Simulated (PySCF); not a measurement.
PySCF job for C3H8ClFSi, SMILES C[Si@@H](CCCl)F, PBE-D3(BJ)/def2-SVP. Geometry optimised at PBE-D3(BJ)/def2-SVP. The structure was generated by enumeration; whether it is a known compound was not checked. One conformer was computed; it need not be the lowest.

```python
import numpy as np
from pyscf import gto, scf, dft, df
from pyscf.hessian import thermo

mol = gto.M(
    atom='''
    C     2.77797524   -0.67236390    0.55799913
    Si    1.14924362   -0.00561420   -0.08964226
    F     1.00848574    1.54814730    0.43420629
    C    -0.29674801   -1.03449740    0.58080300
    C    -1.55516055   -1.03739596   -0.27696578
    Cl   -2.17580514    0.63929848   -0.56038909
    H     2.77627917   -0.71663333    1.66633449
    H     3.62444083   -0.02975768    0.24261297
    H     2.96458139   -1.69642432    0.17312877
    H     1.12405793    0.01156784   -1.59279065
    H    -0.52885567   -0.66908974    1.60470305
    H     0.05610759   -2.08474744    0.69561036
    H    -1.36485338   -1.47088786   -1.27872666
    H    -2.38525264   -1.60128500    0.19185933
    ''',
    basis='def2-SVP',
    charge=0,
    spin=0,
    max_memory=1600,
    verbose=3,
)
mf = dft.RKS(mol, xc='pbe').density_fit(auxbasis='def2-universal-jkfit')
mf.disp = 'd3bj'
mf.grids.level = 3
mf.conv_tol = 1e-11
mf.max_cycle = 100
mf.kernel()

# [left out here: the lines that compute and print the analytic Hessian (its translational invariance restored by hand, since the grid's response is missing), thermochemistry and intensities]
```

It prints:

```
[...]
Normal mode                   x     y     z       x     y     z       x     y     z
       0   C                 0.01 -0.01 -0.00    0.00 -0.01 -0.01    0.01  0.01 -0.00
       1  Si                -0.00  0.02  0.00    0.00  0.01  0.01    0.01 -0.01  0.00
       2   F                 0.00 -0.01 -0.00    0.00 -0.01 -0.00   -0.00  0.00  0.00
       3   C                -0.09  0.01 -0.09   -0.04 -0.00 -0.01   -0.11 -0.06 -0.07
       4   C                 0.10 -0.03  0.11    0.02 -0.02 -0.04    0.08  0.02  0.09
       5  Cl                 0.00  0.01 -0.00   -0.01  0.00  0.01   -0.00 -0.01 -0.00
       6   H                -0.01  0.01 -0.00   -0.01  0.02 -0.00   -0.03  0.00 -0.00
       7   H                 0.00  0.01  0.01   -0.01  0.01  0.01    0.01 -0.00 -0.01
       8   H                 0.02 -0.01  0.02    0.01 -0.01  0.01   -0.03  0.00 -0.01
       9   H                 0.01 -0.07  0.00   -0.05 -0.08  0.01   -0.05  0.02 -0.00
      10   H                -0.14 -0.03 -0.09    0.51  0.18  0.05   -0.21  0.10 -0.15
      11   H                -0.53 -0.14 -0.11   -0.19 -0.06 -0.12    0.53  0.18  0.05
      12   H                 0.19  0.05  0.09    0.35 -0.48  0.21    0.13  0.08  0.08
      13   H                 0.23 -0.22  0.11   -0.25  0.31 -0.13   -0.22  0.29 -0.15
Mode                                21                  22                  23
Irrep
Freq [cm^-1]                     1221.4071           1242.8352           1261.4743
Reduced mass [au]                   1.2741              1.3840              1.2135
Force const [Dyne/A]                1.1199              1.2595              1.1378
Char temp [K]                    1757.3329           1788.1631           1814.9807
Normal mode                   x     y     z       x     y     z       x     y     z
       0   C                 0.12 -0.05  0.05    0.00  0.00  0.00    0.00 -0.00 -0.00
       1  Si                -0.01  0.01 -0.00   -0.01 -0.01 -0.00    0.00  0.00  0.00
       2   F                 0.00 -0.00 -0.00    0.00  0.00  0.00    0.00  0.00 -0.00
       3   C                 0.01  0.00  0.00    0.13  0.06 -0.03   -0.04  0.03  0.02
       4   C                -0.00 -0.00 -0.00   -0.02 -0.03  0.04    0.08 -0.08  0.01
       5  Cl                -0.00  0.00 -0.00   -0.00 -0.00  0.00    0.00 -0.01 -0.00
       6   H                -0.46  0.20  0.04    0.00 -0.02 -0.00    0.00  0.00 -0.00
       7   H                -0.29  0.33 -0.24    0.01 -0.01 -0.00    0.00  0.01  0.02
       8   H                -0.43 -0.02 -0.27    0.01 -0.00  0.01   -0.01 -0.01  0.01
       9   H                 0.03 -0.00 -0.01    0.04  0.03  0.01   -0.01 -0.01  0.01
      10   H                -0.00 -0.01  0.00   -0.41 -0.24 -0.05    0.31  0.08  0.08
      11   H                -0.01 -0.01  0.00   -0.28 -0.07  0.08   -0.18 -0.03 -0.14
      12   H                -0.01  0.00 -0.00    0.14  0.01  0.05   -0.45  0.45 -0.30
      13   H                 0.00 -0.00  0.00   -0.43  0.30 -0.29   -0.22  0.32 -0.06
Mode                                24                  25                  26
Irrep
Freq [cm^-1]                     1356.1984           1377.9723           1383.7459
Reduced mass [au]                   1.0958              1.0473              1.0493
Force const [Dyne/A]                1.1875              1.1716              1.1838
Char temp [K]                    1951.2675           1982.5954           1990.9022
Normal mode                   x     y     z       x     y     z       x     y     z
       0   C                -0.00 -0.01 -0.00    0.03  0.03 -0.04   -0.01 -0.04 -0.04
       1  Si                 0.00  0.00 -0.00    0.00  0.00 -0.00   -0.00 -0.01 -0.00
       2   F                -0.00 -0.00  0.00   -0.00 -0.00  0.00    0.00  0.00  0.00
       3   C                -0.04  0.03 -0.07   -0.00 -0.00 -0.00    0.01 -0.00  0.01
       4   C                 0.01  0.00 -0.01    0.00  0.00 -0.00   -0.00  0.00  0.00
       5  Cl                -0.00 -0.00  0.00   -0.00  0.00 -0.00    0.00  0.00 -0.00
       6   H                 0.05  0.07  0.00    0.08 -0.53 -0.05    0.42  0.40 -0.01
       7   H                 0.01  0.02  0.08   -0.21  0.36  0.02   -0.00  0.28  0.62
       8   H                -0.04 -0.00 -0.03   -0.28 -0.26  0.59   -0.35 -0.08 -0.08
       9   H                 0.01 -0.00 -0.00   -0.02 -0.02 -0.00   -0.00  0.02 -0.00
      10   H                 0.29 -0.55  0.23    0.00 -0.02  0.01   -0.06  0.06 -0.03
      11   H                 0.01  0.11  0.65    0.01  0.01  0.03    0.01 -0.01 -0.08
      12   H                 0.02  0.03 -0.01   -0.00 -0.01  0.00   -0.01 -0.01  0.01
      13   H                 0.03  0.05  0.07    0.01 -0.01 -0.00   -0.01 -0.01 -0.02
Mode                                27                  28                  29
Irrep
Freq [cm^-1]                     1418.9741           2168.1163           2963.9310
Reduced mass [au]                   1.0960              1.0414              1.0619
Force const [Dyne/A]                1.3002              2.8843              5.4964
Char temp [K]                    2041.5878           3119.4366           4264.4368
Normal mode                   x     y     z       x     y     z       x     y     z
       0   C                -0.00 -0.00 -0.00    0.00 -0.00  0.00    0.00 -0.00  0.00
       1  Si                 0.00  0.00 -0.00   -0.00  0.00 -0.03   -0.00 -0.00 -0.00
       2   F                -0.00 -0.00  0.00    0.00 -0.00 -0.00   -0.00 -0.00  0.00
       3   C                 0.01 -0.01  0.01   -0.00 -0.00 -0.00   -0.01  0.05 -0.05
       4   C                -0.06 -0.05 -0.04   -0.00  0.00 -0.00   -0.00 -0.00  0.00
       5  Cl                 0.00 -0.00  0.00    0.00 -0.00  0.00    0.00 -0.00  0.00
       6   H                 0.01 -0.00 -0.00   -0.01  0.00 -0.00    0.00  0.00 -0.03
       7   H                -0.01  0.01  0.01    0.00  0.00 -0.00   -0.02 -0.02  0.01
       8   H                -0.01 -0.00  0.01   -0.00 -0.00 -0.00   -0.01  0.04  0.02
       9   H                -0.00  0.00 -0.01    0.02 -0.02  0.98    0.00  0.00  0.00
      10   H                -0.04  0.04 -0.02    0.00  0.00 -0.00   -0.11  0.19  0.48
      11   H                 0.02 -0.01 -0.04    0.01  0.00 -0.00    0.26 -0.76  0.07
      12   H                 0.54  0.40 -0.10    0.01  0.00 -0.00   -0.01  0.01  0.03
      13   H                 0.05  0.34  0.57    0.00 -0.00  0.01    0.06  0.04 -0.04
Mode                                30                  31                  32
Irrep
Freq [cm^-1]                     2975.3555           3002.5867           3026.3072
Reduced mass [au]                   1.0363              1.0601              1.0991
Force const [Dyne/A]                5.4054              5.6312              5.9310
Char temp [K]                    4280.8742           4320.0537           4354.1823
Normal mode                   x     y     z       x     y     z       x     y     z
       0   C                -0.04  0.02 -0.02    0.00 -0.00  0.00   -0.00 -0.00 -0.00
       1  Si                 0.00 -0.00  0.00    0.00  0.00 -0.00   -0.00  0.00  0.00
       2   F                -0.00  0.00  0.00   -0.00 -0.00 -0.00    0.00 -0.00 -0.00
       3   C                -0.00  0.00 -0.00   -0.00  0.01  0.01   -0.03  0.06  0.05
       4   C                -0.00 -0.00  0.00   -0.03 -0.05 -0.03    0.01  0.01 -0.01
       5  Cl                 0.00 -0.00  0.00    0.00 -0.00  0.00   -0.00 -0.00 -0.00
       6   H                -0.01 -0.02  0.57    0.00  0.00 -0.00   -0.00 -0.00  0.01
       7   H                 0.39  0.31 -0.16   -0.00 -0.00  0.00    0.00  0.00 -0.00
       8   H                 0.09 -0.55 -0.21   -0.00  0.00  0.00   -0.00  0.01  0.00
       9   H                -0.00 -0.00 -0.00   -0.00 -0.00  0.00    0.00  0.00 -0.00
      10   H                -0.01  0.01  0.03    0.04 -0.05 -0.16    0.17 -0.25 -0.71
      11   H                 0.02 -0.05  0.00    0.00 -0.02  0.00    0.16 -0.49  0.06
      12   H                -0.00  0.00  0.00   -0.13  0.25  0.63    0.00 -0.01 -0.02
      13   H                 0.01  0.00 -0.00    0.49  0.32 -0.29   -0.16 -0.11  0.09
Mode                                33                  34                  35
Irrep
Freq [cm^-1]                     3066.5109           3072.9578           3081.3182
Reduced mass [au]                   1.1113              1.1016              1.1021
Force const [Dyne/A]                6.1572              6.1288              6.1649
Char temp [K]                    4412.0264           4421.3020           4433.3309
Normal mode                   x     y     z       x     y     z       x     y     z
       0   C                -0.00  0.00  0.00    0.00  0.06  0.06   -0.05 -0.05  0.05
       1  Si                -0.00 -0.00 -0.00   -0.00  0.00  0.00   -0.00 -0.00  0.00
       2   F                 0.00  0.00  0.00    0.00 -0.00 -0.00    0.00  0.00 -0.00
       3   C                 0.00 -0.01 -0.01   -0.00  0.00  0.00    0.00 -0.00 -0.00
       4   C                 0.05  0.01 -0.07   -0.00  0.00  0.00   -0.00 -0.00  0.00
       5  Cl                -0.00  0.00  0.00    0.00 -0.00 -0.00   -0.00  0.00 -0.00
       6   H                 0.00  0.00 -0.01    0.00  0.04 -0.60   -0.01  0.01 -0.49
       7   H                 0.00  0.00  0.00   -0.14 -0.09  0.06    0.60  0.45 -0.22
       8   H                 0.00 -0.01 -0.00    0.12 -0.66 -0.24   -0.05  0.19  0.09
       9   H                -0.00 -0.00  0.00   -0.00 -0.00 -0.00    0.00  0.00 -0.00
      10   H                -0.03  0.04  0.13    0.00 -0.00 -0.01    0.00  0.00 -0.00
      11   H                -0.01  0.04 -0.01    0.00 -0.01  0.00   -0.00  0.00 -0.00
      12   H                -0.11  0.25  0.60    0.00 -0.00 -0.01    0.00 -0.00 -0.00
      13   H                -0.50 -0.33  0.28    0.00  0.00 -0.00    0.00  0.00 -0.00
temperature 298.1500 [K]
pressure 101325.00 [Pa]
Rotational constants [GHz] 4.19888 1.20212 1.00135
Symmetry number 1
Zero-point energy (ZPE) 0.10228 [Eh]   268531.195 [J/mol]
                           tot       elec      trans        rot        vib
Entropy [J/mol/K]       389.738      0.000    169.125    119.426    101.187
Cv [J/mol/K]            125.184      0.000     12.472     12.472    100.240
Cp [J/mol/K]            133.498      0.000     20.786     12.472    100.240
Internal energy [J/mol]                      3718.434   3718.434 284085.969
Internal energy [Eh]   -967.63812  -967.74915
Enthalpy [J/mol]                             6197.391   3718.434 284085.969
Enthalpy [Eh]          -967.63717
Gibbs free energy [J/mol]                  -44227.131 -31888.554 253917.008
Gibbs free energy [Eh] -967.68143
mode   freq/cm-1   IR/(km/mol)
   1       40.71         0.245
   2       78.68         0.249
   3      147.78         0.074
   4      173.12         1.697
   5      174.05         0.746
   6      229.32        12.535
   7      277.14         6.091
   8      379.92         2.174
   9      588.39         9.820
  10      633.39         8.366
  11      682.83        16.729
  12      701.06        22.685
  13      724.00         7.308
  14      746.54        94.106
  15      807.37         6.084
  16      859.40       144.948
  17      890.38        44.426
  18      918.72       143.112
  19      998.73        11.290
  20     1079.83         8.874
  21     1143.87        33.063
  22     1221.41        34.120
  23     1242.84        12.971
  24     1261.47        26.122
  25     1356.20         8.337
  26     1377.97         2.292
  27     1383.75         4.573
  28     1418.97         1.910
  29     2168.12       121.868
  30     2963.93         8.196
  31     2975.36         1.244
  32     3002.59        20.734
  33     3026.31         5.599
  34     3066.51         7.653
  35     3072.96         3.594
  36     3081.32         2.024
max |gradient| / (hartree/bohr): 0.00020325969083663867
APT charges: [-0.3808  1.5085 -0.5987 -0.3439  0.3871 -0.2998  0.0263  0.0238  0.0283
 -0.2892  0.0078  0.     -0.0228 -0.0465]
```

Self-consistency was reached.
